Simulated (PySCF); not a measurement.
Computed shifts of a molecule C3H9Al, KT2/pcSseg-1 run with PySCF, GIAO, gas phase, equivalent atoms averaged, in ppm (number of nuclei): ¹H: 6.01 (2), 1.67 (6), 0.57 (1). ¹³C: 27.3 (1), 23.4 (2). References: ¹H against TMS (σ = 31.47 ppm); ¹³C against TMS (σ = 185.1 ppm), references at their B3LYP-D3(BJ)/def2-TZVP geometries, non-relativistic. The structure is a stationary point at PBE0-D3(BJ)/def2-SVP. Other conformers were not sampled.

Task: Identify the compound among the candidates.
(A) C[CH](C)[AlH2]
(B) CC[CH2][AlH2]
(C) [CH3][Al]([CH3])[CH3]
(D) C[CH2][AlH][CH3]

Result: A, C[CH](C)[AlH2]
